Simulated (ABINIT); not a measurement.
ABINIT 10.0.3, DFT, PBE, plane waves, JTH v2.0 PBE PAW: InP, atoms displaced (from the phase in space group 186, mp-966800), 4 atoms. Basis and mesh were picked for this test and aren't claimed converged.

```json
{
  "cell": "4.17, 4.17, 6.84 Å; 90, 90, 120°",
  "distance_to_the_nearest_atom": "2.50 to 2.51 Å",
  "task": "scf",
  "ecut": "15 Ha",
  "pawecutdg": "30 Ha",
  "nband": "24",
  "k mesh (ngkpt)": "4×4×2",
  "shiftk": "0×0×0",
  "nstep": "100",
  "tolvrs": "1e-09",
  "occopt": "7",
  "tsmear": "0.002 Ha",
  "prtwf": "0",
  "prtden": "0",
  "paral_kgb": "1",
  "ranks over k-points and spins (np_spkpt)": "2",
  "ranks over bands (npband)": "1",
  "ranks over FFT planes (npfft)": "1",
  "bands a rank in one block (bandpp)": "24",
  "wfoptalg": "114",
  "nline": "4 (default)",
  "kptopt": "1 (default)",
  "k-points after symmetry": "20",
  "bands": "24",
  "symmetry_operations": "1"
}
```

Settings of this run: diemac = 12, iprcel = 0, npulayit = 7, diemix = 0.2, dielng = 1.07748, iscf = 17; 2 ranks.

```tsv
iteration	deltaE (Ha)	residm	nres2
1	-1.295E+02	9.260E-04	3.685E+00
2	1.560E-02	1.725E-05	2.167E+00
3	1.634E-02	2.966E-05	3.753E-01
4	1.064E-04	1.778E-05	1.710E-02
5	-1.634E-04	3.553E-06	7.726E-03
6	-1.083E-04	1.666E-05	6.894E-04
7	-3.372E-05	6.336E-06	1.986E-04
8	-1.038E-05	9.923E-06	9.699E-05
9	-3.881E-06	1.133E-05	5.626E-05
10	-2.600E-06	2.947E-06	3.117E-05
11	-1.658E-06	5.957E-06	1.969E-05
12	-1.040E-06	1.679E-06	1.290E-05
13	-6.974E-07	2.941E-06	8.020E-06
14	-4.297E-07	1.340E-06	5.132E-06
15	-2.735E-07	1.740E-06	3.283E-06
16	-1.759E-07	1.043E-06	2.114E-06
17	-1.113E-07	2.506E-06	1.351E-06
18	-7.229E-08	6.835E-07	8.736E-07
19	-4.730E-08	6.968E-07	5.593E-07
20	-2.903E-08	3.125E-07	3.617E-07
21	-1.794E-08	3.881E-07	2.292E-07
22	-1.333E-08	9.947E-08	1.446E-07
23	-7.992E-09	3.253E-07	9.245E-08
24	-4.956E-09	1.162E-07	5.894E-08
25	-3.157E-09	2.209E-07	3.788E-08
26	-2.031E-09	4.235E-08	2.420E-08
27	-1.304E-09	6.475E-08	1.542E-08
28	-8.314E-10	5.292E-08	9.875E-09
29	-5.330E-10	2.820E-08	6.328E-09
30	-3.356E-10	3.727E-08	4.040E-09
31	-2.167E-10	1.187E-08	2.592E-09
32	-1.396E-10	2.878E-08	1.661E-09
33	-8.922E-11	8.896E-09	1.068E-09
34	-5.656E-11	1.394E-08	6.846E-10
```

It converged after 34 SCF iterations.

### Question
Which change of one setting makes this cycle converge in far fewer steps?

### Answer
Several could match; the one computed here: diemix = 0.7 (default) (10 SCF iterations) or diemix = 1 (10 SCF iterations), all else kept. The other changes of this size gave: diemix = 0.4 (16). The first change moves the result by: energy under 0.001 meV/atom, forces (largest component) 0.0043 meV/Å, pressure under 0.001 GPa. Counts are of single runs.
